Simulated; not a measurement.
System: C$_{2}$H$_{2}$ (charge 0, singlet). 
Coordinates optimised at B3LYP-D3(BJ)/def2-TZVP:
```xyz
4

C     -0.4393     0.0812     0.1600
C      0.7558    -0.1397    -0.2753
H     -0.6164     0.8301     0.9282
H     -1.2827    -0.4790    -0.2365
```

Wanted: vertical ionisation energy (to the doublet state of charge +1; each state is the SCF solution reached for its spin; the UHF <S^2> is 0.98 for the doublet (pure: 0.75); for the doublet T1 is 0.057; for the singlet the Hartree-Fock reference is unstable and T1 is 0.017), in eV. Cores are frozen in the correlated levels unless marked. UHF or UKS for open shells. No spin-orbit coupling. Non-relativistic. CBS marks a two-point X^-3 extrapolation of the correlation energy; Hartree-Fock from the larger set.

| level | program | vertical ionisation energy (eV) |
|---|---|---|
| HF/def2-TZVPPD | unnamed code | 10.04 |
| PBE/def2-TZVPD | unnamed code | 11.13 |
| wB97M-V/def2-TZVPD | unnamed code | 11.42 |
| MP2/def2-QZVPPD | unnamed code | 11.60 |

Problem. What does CCSD(T)/CBS(def2-TZVPPD,def2-QZVPPD) give?

Solution. 11.37 eV, so MP2/def2-QZVPPD differs from it by 0.23 eV.
